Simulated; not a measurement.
The volume per atom in a series of structures.

Cell A: B (R-3m), 12 atoms in the cell, k-point mesh 8×8×8 on the run's own vectors.
```yaml
crystal:
  lattice:
    - [-2.44918, 4.24211, 0.00000]
    - [-4.89836, 0.00000, 0.00000]
    - [-2.44918, 1.41404, 4.18189]
  atoms:
    - { symbol: B, position: [0.65407, 0.01028, 0.32537] }
    - { symbol: B, position: [0.34593, 0.98972, 0.67463] }
    - { symbol: B, position: [0.01028, 0.01028, 0.32537] }
    - { symbol: B, position: [0.98972, 0.98972, 0.67463] }
    - { symbol: B, position: [0.01028, 0.65407, 0.32537] }
    - { symbol: B, position: [0.98972, 0.34593, 0.67463] }
    - { symbol: B, position: [0.63062, 0.22103, 0.92732] }
    - { symbol: B, position: [0.36938, 0.77897, 0.07268] }
    - { symbol: B, position: [0.22103, 0.22103, 0.92732] }
    - { symbol: B, position: [0.77897, 0.77897, 0.07268] }
    - { symbol: B, position: [0.22103, 0.63062, 0.92732] }
    - { symbol: B, position: [0.77897, 0.36938, 0.07268] }
```

Cell B: B (Pnnm), 28 atoms in the cell; this is a cell whose start was taken from, or built on, an entry of a structure database, and that this text hasn't matched to a measured one, k-point mesh 7×6×5 on the run's own vectors.
```xyz
28
Lattice="5.0402 0.0000 0.0000 0.0000 5.6077 0.0000 0.0000 0.0000 6.9235" Properties=species:S:1:pos:R:3 pbc="T T T"
B      3.2902     5.0882     2.0147
B      1.7500     0.5195     4.9088
B      1.7500     0.5195     2.0147
B      3.2902     5.0882     4.9088
B      0.7701     3.3234     1.4470
B      4.2701     2.2843     5.4765
B      4.2701     2.2843     1.4470
B      0.7701     3.3234     5.4765
B      0.7456     4.3250     0.0000
B      4.2946     1.2827     0.0000
B      3.2657     4.0865     3.4618
B      1.7745     1.5212     3.4618
B      4.2118     5.5622     3.4618
B      0.8284     0.0455     3.4618
B      1.6917     2.8493     0.0000
B      3.3485     2.7583     0.0000
B      1.7106     4.3802     2.5919
B      3.3296     1.2275     4.3317
B      3.3296     1.2275     2.5919
B      1.7106     4.3802     4.3317
B      4.2307     4.0314     0.8699
B      0.8095     1.5763     6.0536
B      0.8095     1.5763     0.8699
B      4.2307     4.0314     6.0536
B      0.8576     2.9199     3.4618
B      4.1826     2.6877     3.4618
B      3.3777     5.4916     0.0000
B      1.6625     0.1161     0.0000
```

Cell C: B (P4₂/nnm), 50 atoms in the cell; this is a cell whose start was taken from, or built on, an entry of a structure database, and that this text hasn't matched to a measured one, k-point mesh 4×4×7 on the run's own vectors.
```
CELL_PARAMETERS angstrom
      8.84248     0.00000     0.00000
      0.00000     8.84248     0.00000
      0.00000     0.00000     4.94643
ATOMIC_POSITIONS crystal
  B  0.32975 0.08631 0.40448
  B  0.41369 0.82975 0.90448
  B  0.67025 0.91369 0.40448
  B  0.58631 0.17025 0.90448
  B  0.32975 0.91369 0.59552
  B  0.41369 0.17025 0.09552
  B  0.67025 0.08631 0.59552
  B  0.58631 0.82975 0.09552
  B  0.17025 0.41369 0.09552
  B  0.08631 0.67025 0.59552
  B  0.82975 0.58631 0.09552
  B  0.91369 0.32975 0.59552
  B  0.17025 0.58631 0.90448
  B  0.08631 0.32975 0.40448
  B  0.82975 0.41369 0.90448
  B  0.91369 0.67025 0.40448
  B  0.22816 0.08277 0.08900
  B  0.41723 0.72816 0.58900
  B  0.77184 0.91723 0.08900
  B  0.58277 0.27184 0.58900
  B  0.22816 0.91723 0.91100
  B  0.41723 0.27184 0.41100
  B  0.77184 0.08277 0.91100
  B  0.58277 0.72816 0.41100
  B  0.27184 0.41723 0.41100
  B  0.08277 0.77184 0.91100
  B  0.72816 0.58277 0.41100
  B  0.91723 0.22816 0.91100
  B  0.27184 0.58277 0.58900
  B  0.08277 0.22816 0.08900
  B  0.72816 0.41723 0.58900
  B  0.91723 0.77184 0.08900
  B  0.12877 0.12877 0.39222
  B  0.37123 0.62877 0.89222
  B  0.87123 0.87123 0.39222
  B  0.62877 0.37123 0.89222
  B  0.12877 0.87123 0.60778
  B  0.37123 0.37123 0.10778
  B  0.87123 0.12877 0.60778
  B  0.62877 0.62877 0.10778
  B  0.24590 0.24590 0.57644
  B  0.25410 0.74590 0.07644
  B  0.75410 0.75410 0.57644
  B  0.74590 0.25410 0.07644
  B  0.24590 0.75410 0.42356
  B  0.25410 0.25410 0.92356
  B  0.75410 0.24590 0.42356
  B  0.74590 0.74590 0.92356
  B  0.00000 0.00000 0.50000
  B  0.50000 0.50000 0.00000
```

Plane-wave PAW calculations with the program, its PAW set soft_1. Each column's cells are at rest at that level. Cells are local rest points, mostly with their start's symmetry. Larger cells are relaxed from a start prepared with the learned potential CHGNet, on a coarser mesh till forces fall under 0.03 eV/Å, which some starts already meet. The meshes named are those of the closing points.

Values (Å³):

```tsv
cell	PBE	r2SCAN (own geometry)
A	7.24	7.22
B	6.99	6.98
C	7.74	7.70
```

With PBE the value is lowest for B and highest for C. With r2SCAN (own geometry) the value is lowest for B and highest for C.
